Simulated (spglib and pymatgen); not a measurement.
Y₄MgNi: a form to analyse

Space group F-43m (No. 216); a = b = c = 13.6892 Å, α = β = γ = 90.00°

| atom | site | symmetry | x | y | z |
|---|---|---|---|---|---|
| Y | 24f | 2.mm | 0.0000 | 0.0000 | 0.1878 |
| Y | 24g | 2.mm | 0.2500 | 0.2500 | 0.5640 |
| Y | 16e | .3m | 0.3460 | 0.3460 | 0.3460 |
| Mg | 16e | .3m | 0.5791 | 0.5791 | 0.5791 |
| Ni | 16e | .3m | 0.1419 | 0.1419 | 0.1419 |

Question: Which lines does a powder of this crystal give with Cu Kα1 radiation (λ = 1.54056 Å)?

Answer: Simulated powder pattern, Cu Kα1, λ = 1.54056 Å (kinematic, ideal powder, no thermal factors, no anomalous dispersion; the 30 strongest lines at most, above 1 %, up to 2θ = 90°):

```json
[
 {"2θ (°)": "11.19", "d (Å)": "7.903", "I/Imax (%)": "17", "hkl": "(111)"},
 {"2θ (°)": "12.92", "d (Å)": "6.845", "I/Imax (%)": "5.5", "hkl": "(200)"},
 {"2θ (°)": "21.51", "d (Å)": "4.127", "I/Imax (%)": "2.7", "hkl": "(311)"},
 {"2θ (°)": "28.40", "d (Å)": "3.141", "I/Imax (%)": "38", "hkl": "(331)"},
 {"2θ (°)": "29.15", "d (Å)": "3.061", "I/Imax (%)": "3.2", "hkl": "(420)"},
 {"2θ (°)": "32.00", "d (Å)": "2.794", "I/Imax (%)": "54", "hkl": "(422)"},
 {"2θ (°)": "34.00", "d (Å)": "2.634", "I/Imax (%)": "100", "hkl": "(511)+(333)"},
 {"2θ (°)": "37.12", "d (Å)": "2.420", "I/Imax (%)": "31", "hkl": "(440)"},
 {"2θ (°)": "38.89", "d (Å)": "2.314", "I/Imax (%)": "6.1", "hkl": "(531)"},
 {"2θ (°)": "39.46", "d (Å)": "2.282", "I/Imax (%)": "3.7", "hkl": "(600)+(442)"},
 {"2θ (°)": "43.31", "d (Å)": "2.088", "I/Imax (%)": "4.5", "hkl": "(533)"},
 {"2θ (°)": "45.89", "d (Å)": "1.976", "I/Imax (%)": "3.0", "hkl": "(444)"},
 {"2θ (°)": "47.39", "d (Å)": "1.917", "I/Imax (%)": "9.5", "hkl": "(551)+(711)"},
 {"2θ (°)": "47.88", "d (Å)": "1.898", "I/Imax (%)": "5.6", "hkl": "(640)"},
 {"2θ (°)": "51.22", "d (Å)": "1.782", "I/Imax (%)": "9.4", "hkl": "(553)+(731)"},
 {"2θ (°)": "54.85", "d (Å)": "1.672", "I/Imax (%)": "12", "hkl": "(733)"},
 {"2θ (°)": "55.29", "d (Å)": "1.660", "I/Imax (%)": "3.1", "hkl": "(644)+(820)"},
 {"2θ (°)": "57.04", "d (Å)": "1.613", "I/Imax (%)": "49", "hkl": "(660)+(822)"},
 {"2θ (°)": "58.33", "d (Å)": "1.581", "I/Imax (%)": "14", "hkl": "(555)+(751)"},
 {"2θ (°)": "61.68", "d (Å)": "1.503", "I/Imax (%)": "2.4", "hkl": "(911)+(753)"},
 {"2θ (°)": "64.93", "d (Å)": "1.435", "I/Imax (%)": "3.2", "hkl": "(931)"},
 {"2θ (°)": "68.09", "d (Å)": "1.376", "I/Imax (%)": "12", "hkl": "(933)+(755)"},
 {"2θ (°)": "70.04", "d (Å)": "1.342", "I/Imax (%)": "8.2", "hkl": "(10 2 0)+(862)"},
 {"2θ (°)": "71.19", "d (Å)": "1.323", "I/Imax (%)": "10", "hkl": "(951)+(773)"},
 {"2θ (°)": "74.61", "d (Å)": "1.271", "I/Imax (%)": "3.4", "hkl": "(10 4 0)+(864)"},
 {"2θ (°)": "80.19", "d (Å)": "1.196", "I/Imax (%)": "2.3", "hkl": "(955)+(11 3 1)"},
 {"2θ (°)": "83.12", "d (Å)": "1.161", "I/Imax (%)": "7.4", "hkl": "(973)+(11 3 3)"},
 {"2θ (°)": "84.94", "d (Å)": "1.141", "I/Imax (%)": "9.3", "hkl": "(884)+(12 0 0)"},
 {"2θ (°)": "86.04", "d (Å)": "1.129", "I/Imax (%)": "15", "hkl": "(11 5 1)+(777)"},
 {"2θ (°)": "87.85", "d (Å)": "1.110", "I/Imax (%)": "15", "hkl": "(10 6 4)+(12 2 2)"}
]
```

The structure is the DFT-relaxed one (GGA, GGA+U or r2SCAN) of Materials Project entry mp-1207825. By spglib and pymatgen, symprec 0.01 Å.
